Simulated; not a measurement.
Defect migration in CaWO4 (C2/c): Ca vacancy, charge state -2. Method: PBE, PAW (plane waves to 420 eV).

Settings: 96 host sites, the relaxed PBE lattice, the Γ point alone, smearing 0.01 eV, spin-restricted, no image-charge correction. Static, classical nuclei. Spin-orbit coupling is left out. The charge state is imposed; whether it is stable for some Fermi level was not computed. Forms of the defect that were not tried may lie lower.

One image of a converged migration path:

```yaml
crystal:
  lattice:
    - [14.99574, 0.00000, -0.19025]
    - [0.00000, 11.52375, 0.00000]
    - [-7.39736, 0.00000, 7.60066]
  atoms:
    - { symbol: Ca, position: [0.25218, 0.87698, 0.62866] }
    - { symbol: Ca, position: [0.75662, 0.87491, 0.14066] }
    - { symbol: Ca, position: [0.75076, 0.87734, 0.62556] }
    - { symbol: Ca, position: [0.00173, 0.62601, 0.37687] }
    - { symbol: Ca, position: [0.00659, 0.63077, 0.88023] }
    - { symbol: Ca, position: [0.49742, 0.62321, 0.37675] }
    - { symbol: Ca, position: [0.50008, 0.62216, 0.88345] }
    - { symbol: W, position: [0.99208, 0.87345, 0.11705] }
    - { symbol: W, position: [0.00112, 0.87509, 0.62477] }
    - { symbol: W, position: [0.49824, 0.86958, 0.12914] }
    - { symbol: W, position: [0.52497, 0.85669, 0.66827] }
    - { symbol: W, position: [0.25133, 0.62199, 0.38235] }
    - { symbol: W, position: [0.25098, 0.61788, 0.87603] }
    - { symbol: W, position: [0.75269, 0.62356, 0.38019] }
    - { symbol: W, position: [0.74905, 0.62556, 0.87188] }
    - { symbol: O, position: [0.32961, 0.71221, 0.34784] }
    - { symbol: O, position: [0.32667, 0.70713, 0.83472] }
    - { symbol: O, position: [0.82752, 0.70901, 0.33387] }
    - { symbol: O, position: [0.83218, 0.70849, 0.83741] }
    - { symbol: O, position: [0.43310, 0.77719, 0.18116] }
    - { symbol: O, position: [0.43178, 0.78264, 0.69344] }
    - { symbol: O, position: [0.92496, 0.78838, 0.17689] }
    - { symbol: O, position: [0.92700, 0.79389, 0.67645] }
    - { symbol: O, position: [0.17726, 0.70986, 0.42723] }
    - { symbol: O, position: [0.17183, 0.70598, 0.90864] }
    - { symbol: O, position: [0.68183, 0.70789, 0.43235] }
    - { symbol: O, position: [0.67235, 0.71059, 0.91771] }
    - { symbol: O, position: [0.07210, 0.79287, 0.07571] }
    - { symbol: O, position: [0.07580, 0.79258, 0.57527] }
    - { symbol: O, position: [0.57807, 0.78910, 0.08589] }
    - { symbol: O, position: [0.59073, 0.77579, 0.60170] }
    - { symbol: O, position: [0.12216, 0.95635, 0.30498] }
    - { symbol: O, position: [0.11481, 0.96836, 0.80625] }
    - { symbol: O, position: [0.61559, 0.95858, 0.32271] }
    - { symbol: O, position: [0.64386, 0.94789, 0.85509] }
    - { symbol: O, position: [0.12921, 0.54354, 0.17749] }
    - { symbol: O, position: [0.12928, 0.53701, 0.67191] }
    - { symbol: O, position: [0.63037, 0.53854, 0.18462] }
    - { symbol: O, position: [0.63049, 0.53637, 0.68138] }
    - { symbol: O, position: [0.41996, 0.95525, 0.49231] }
    - { symbol: O, position: [0.37320, 0.95403, 0.93596] }
    - { symbol: O, position: [0.87796, 0.95917, 0.42803] }
    - { symbol: O, position: [0.86890, 0.95632, 0.91967] }
    - { symbol: O, position: [0.37143, 0.53499, 0.07859] }
    - { symbol: O, position: [0.37121, 0.53564, 0.57834] }
    - { symbol: O, position: [0.86670, 0.54036, 0.06829] }
    - { symbol: O, position: [0.87560, 0.53942, 0.57494] }
    - { symbol: Ca, position: [0.00474, 0.37558, 0.12811] }
    - { symbol: Ca, position: [0.99995, 0.37728, 0.61941] }
    - { symbol: Ca, position: [0.49813, 0.37234, 0.12674] }
    - { symbol: Ca, position: [0.49230, 0.36803, 0.62097] }
    - { symbol: Ca, position: [0.24506, 0.94149, 0.21248] }
    - { symbol: Ca, position: [0.24810, 0.12485, 0.87445] }
    - { symbol: Ca, position: [0.74388, 0.12540, 0.36509] }
    - { symbol: Ca, position: [0.74887, 0.12422, 0.87727] }
    - { symbol: W, position: [0.24948, 0.38084, 0.12005] }
    - { symbol: W, position: [0.24859, 0.38174, 0.62730] }
    - { symbol: W, position: [0.74698, 0.37595, 0.12249] }
    - { symbol: W, position: [0.75246, 0.37497, 0.63354] }
    - { symbol: W, position: [0.00197, 0.12996, 0.37520] }
    - { symbol: W, position: [0.97635, 0.14612, 0.83774] }
    - { symbol: W, position: [0.50442, 0.12549, 0.38356] }
    - { symbol: W, position: [0.50059, 0.12496, 0.88133] }
    - { symbol: O, position: [0.06583, 0.22440, 0.32426] }
    - { symbol: O, position: [0.06830, 0.21752, 0.80860] }
    - { symbol: O, position: [0.57357, 0.20839, 0.32495] }
    - { symbol: O, position: [0.57326, 0.20538, 0.82643] }
    - { symbol: O, position: [0.16573, 0.29780, 0.14852] }
    - { symbol: O, position: [0.17284, 0.29254, 0.66883] }
    - { symbol: O, position: [0.67209, 0.29062, 0.16889] }
    - { symbol: O, position: [0.67033, 0.29443, 0.67050] }
    - { symbol: O, position: [0.43231, 0.21590, 0.42488] }
    - { symbol: O, position: [0.42407, 0.20744, 0.92827] }
    - { symbol: O, position: [0.92115, 0.20989, 0.41726] }
    - { symbol: O, position: [0.90783, 0.22723, 0.90001] }
    - { symbol: O, position: [0.32238, 0.29024, 0.07478] }
    - { symbol: O, position: [0.32931, 0.29566, 0.59664] }
    - { symbol: O, position: [0.81803, 0.29167, 0.07094] }
    - { symbol: O, position: [0.82779, 0.28894, 0.58585] }
    - { symbol: O, position: [0.37021, 0.46112, 0.32511] }
    - { symbol: O, position: [0.37013, 0.46375, 0.83025] }
    - { symbol: O, position: [0.86950, 0.46098, 0.31823] }
    - { symbol: O, position: [0.87079, 0.46586, 0.82229] }
    - { symbol: O, position: [0.37559, 0.03816, 0.19491] }
    - { symbol: O, position: [0.38922, 0.02864, 0.70600] }
    - { symbol: O, position: [0.88586, 0.04000, 0.18179] }
    - { symbol: O, position: [0.85931, 0.05181, 0.65328] }
    - { symbol: O, position: [0.12973, 0.46565, 0.42502] }
    - { symbol: O, position: [0.13046, 0.46781, 0.92307] }
    - { symbol: O, position: [0.63385, 0.45901, 0.43555] }
    - { symbol: O, position: [0.62449, 0.46045, 0.92783] }
    - { symbol: O, position: [0.08282, 0.05250, 0.01910] }
    - { symbol: O, position: [0.12718, 0.04512, 0.56890] }
    - { symbol: O, position: [0.62424, 0.04122, 0.07889] }
    - { symbol: O, position: [0.63010, 0.04544, 0.58385] }
```
Cell charge -2.

Q: Which atoms (counted from 1) feel the largest forces?

A: 
```tsv
atom	element	Fx	Fy	Fz (eV/Å)
52	Ca	0.25	-0.79	-0.34
92	O	0.06	0.04	0.15
40	O	-0.08	0.06	-0.07
11	W	-0.04	0.07	-0.06
16	O	-0.02	0.08	-0.05
72	O	0.05	0.08	-0.01
61	W	0.02	-0.02	0.09
87	O	0.01	-0.02	0.07
```
